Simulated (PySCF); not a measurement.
Gas-phase reaction: Au2 + 2 Cl → 2 AuCl

Computed with PySCF and rigid-rotor harmonic-oscillator thermochemistry at 1 bar. † marks an energy on the PBE0/def2-TZVP geometry and frequencies; other levels use their own. MP2 and CCSD(T) freeze the core. Open shells (unrestricted): Cl (multiplicity 2, electronic degeneracy 6); the rest are closed-shell singlets. Spin-orbit splitting is ignored; it lowers the true energy and changes the entropy of Cl. Au: scalar-relativistic def2 core potential, no spin-orbit coupling. MP2 isn't extrapolated to the basis-set limit; its ΔH°(298 K) is -254.6 kJ in def2-SVP and -325.0 kJ in def2-TZVPP. CCSD(T) isn't extrapolated to the basis-set limit; its ΔH°(298 K) is -279.7 kJ in def2-SVP and -332.6 kJ in def2-TZVPP. The harmonic model lacks anharmonicity and excited electronic states, which grow with temperature; levels with a mode under 35 cm⁻¹ are left out. Warning, large T1 diagnostic: Au2, AuCl (CCSD(T)/def2-SVP†, CCSD(T)/def2-TZVPP†).

ΔH° and ΔS° at 298 K: CCSD(T)/def2-SVP† -280 kJ, -102 J/K; CCSD(T)/def2-TZVPP† -333 kJ, -102 J/K; MP2/def2-TZVPP† -325 kJ, -102 J/K; PBE/def2-SVP -358 kJ, -102 J/K; PBE/def2-TZVP† -362 kJ, -102 J/K; PBE0/def2-SVP† -342 kJ, -102 J/K.

With the heat capacities included, give log10 K (1 bar) at 600, 1000, 1400, 2000, 2500 K from CCSD(T)/def2-SVP†, CCSD(T)/def2-TZVPP†, MP2/def2-TZVPP†, PBE/def2-SVP, PBE/def2-TZVP†, PBE0/def2-SVP†.


```tsv
T (K)	CCSD(T)/def2-SVP†	CCSD(T)/def2-TZVPP†	MP2/def2-TZVPP†	PBE/def2-SVP	PBE/def2-TZVP†	PBE0/def2-SVP†
600	18.9	23.5	22.9	25.8	26.1	24.4
1000	9.1	11.9	11.5	13.2	13.4	12.4
1400	4.9	6.8	6.5	7.8	7.9	7.2
2000	1.7	3.0	2.8	3.7	3.8	3.3
2500	0.1	1.3	1.1	1.8	1.9	1.5
```
